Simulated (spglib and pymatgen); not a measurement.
```cif
data_Ca4Cu12P10
_chemical_formula_sum 'Ca4 Cu12 P10'
_space_group_name_H-M_alt 'I4/mmm'
_space_group_IT_number 139
_space_group_name_Hall '-I 4 2'
_cell_length_a 3.99181
_cell_length_b 3.99181
_cell_length_c 24.40941
_cell_angle_alpha 90.000
_cell_angle_beta 90.000
_cell_angle_gamma 90.000
loop_
_atom_site_label
_atom_site_type_symbol
_atom_site_symmetry_multiplicity
_atom_site_Wyckoff_symbol
_atom_site_fract_x
_atom_site_fract_y
_atom_site_fract_z
_atom_site_occupancy
Ca1 Ca 4 e 0.00000 0.00000 0.35102 1
Cu1 Cu 4 d 0.00000 0.50000 0.25000 1
Cu2 Cu 8 g 0.00000 0.50000 0.05336 1
P1 P 4 e 0.00000 0.00000 0.19762 1
P2 P 2 b 0.00000 0.00000 0.50000 1
P3 P 4 e 0.00000 0.00000 0.10554 1
```

### Question
Which lines does a powder of this crystal give with Co Kα radiation (λ = 1.79026 Å)?

### Answer
Simulated powder pattern, Co Kα, λ = 1.79026 Å (kinematic, ideal powder, no thermal factors, no anomalous dispersion; the 30 strongest lines at most, above 1 %, up to 2θ = 90°):

```
2θ (°)   d (Å)  I/Imax (%)       hkl
------  ------  ----------  --------
8.41    12.205          23     (002)
16.87    6.102          32     (004)
25.42    4.068          27     (006)
28.93    3.584         2.4     (103)
34.12    3.051         2.0     (008)
36.98    2.823          21     (110)
37.99    2.750          15     (112)
39.86    2.626          29     (107)
40.90    2.562          81     (114)
43.03    2.441          27  (0 0 10)
45.41    2.319          87     (116)
47.03    2.243         4.8     (109)
51.19    2.072          12     (118)
53.29    1.996         100     (200)
54.97    1.940         2.9  (1 0 11)
56.31    1.897         6.4     (204)
58.00    1.846          82  (1 1 10)
59.94    1.792          11     (206)
63.58    1.699          11  (1 0 13)
68.57    1.589          11     (217)
70.81    1.545          23  (2 0 10)
71.85    1.526         3.9  (0 0 16)
73.78    1.491         2.4     (219)
74.23    1.483         6.2  (1 1 14)
78.73    1.411          31     (220)
80.11    1.391         1.9  (2 1 11)
81.23    1.375         2.2     (224)
83.67    1.342          13  (1 1 16)
84.34    1.333         3.9     (226)
87.56    1.294         9.5  (2 1 13)
```

The structure is the DFT-relaxed one (GGA, GGA+U or r2SCAN) of Materials Project entry mp-28660. (spglib and pymatgen; tolerance 0.01 Å.)
